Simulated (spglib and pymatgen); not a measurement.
```cif
data_Dy14Pd4Te4
_chemical_formula_sum 'Dy14 Te4 Pd4'
_space_group_name_H-M_alt 'Imm2'
_space_group_IT_number 44
_space_group_name_Hall 'I 2 -2'
_cell_length_a 3.94813
_cell_length_b 15.72532
_cell_length_c 9.64567
_cell_angle_alpha 90.000
_cell_angle_beta 90.000
_cell_angle_gamma 90.000
loop_
_atom_site_label
_atom_site_type_symbol
_atom_site_symmetry_multiplicity
_atom_site_Wyckoff_symbol
_atom_site_fract_x
_atom_site_fract_y
_atom_site_fract_z
_atom_site_occupancy
Dy1 Dy 4 d 0.00000 0.14307 0.73360 1
Dy2 Dy 2 b 0.50000 0.00000 0.49758 1
Dy3 Dy 4 d 0.50000 0.12880 0.08529 1
Dy4 Dy 4 d 0.00000 0.18314 0.37846 1
Te1 Te 2 a 0.00000 0.00000 0.23694 1
Te2 Te 2 b 0.00000 0.50000 0.33725 1
Pd1 Pd 4 d 0.00000 0.26195 0.07137 1
```

Problem. Decompose the zone-centre vibrations into irreducible representations and say which are IR or Raman active.

Solution. Point group mm2, 11 atoms in the primitive cell, 33 modes. Γ = 11A1 + 4A2 + 7B1 + 11B2. Acoustic: A1 + B1 + B2. IR active: 10A1 + 6B1 + 10B2. Raman active: 10A1 + 4A2 + 6B1 + 10B2. Silent: none. (Labels as in phonopy's character tables, standard setting.)

The structure is the DFT-relaxed one (GGA, GGA+U or r2SCAN) of Materials Project entry mp-1212830. By spglib and pymatgen, symprec 0.01 Å.
